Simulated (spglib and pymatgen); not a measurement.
Space group P4/nmm, origin choice 1 (No. 129); a = b = 4.3920 Å, c = 9.7876 Å, α = β = γ = 90.00°

| atom | site | symmetry | x | y | z |
|---|---|---|---|---|---|
| Nd | 2c | 4mm | 0.5000 | 0.0000 | 0.2578 |
| Ni | 2b | -4m2 | 0.5000 | 0.5000 | 0.5000 |
| Sb | 2a | -4m2 | 0.0000 | 0.0000 | 0.0000 |
| Sb | 2c | 4mm | 0.0000 | 0.5000 | 0.3711 |

Problem. Do the factor-group analysis of the Γ-point phonons.

Solution. Point group 4/mmm, 8 atoms in the primitive cell, 24 modes. Γ = 2A1g + 2B1g + 4Eg + 4A2u + 4Eu. Acoustic: A2u + Eu. IR active: 3A2u + 3Eu. Raman active: 2A1g + 2B1g + 4Eg. Silent: none. (Labels as in phonopy's character tables, standard setting.)

Problem. Which tensor components does the point group allow?

Solution. 
```
Item                                                                                    Value
------------------------  -------------------------------------------------------------------
Point group                                                                             4/mmm
Centre of inversion                                                                       yes
Chiral (Sohncke) group                                                                     no
Spontaneous polarisation                                                            forbidden
Dielectric tensor                                       2 independent; non-zero ε11, ε22, ε33
Piezoelectric tensor                                                                 all zero
Elastic tensor            6 independent; non-zero C11, C12, C13, C22, C23, C33, C44, C55, C66
```

(Cartesian frame: a along x, b in the xy plane; Voigt indices.)

Structure: Materials Project mp-1078507, relaxed with DFT. Analysis: spglib and pymatgen, 0.01 Å.
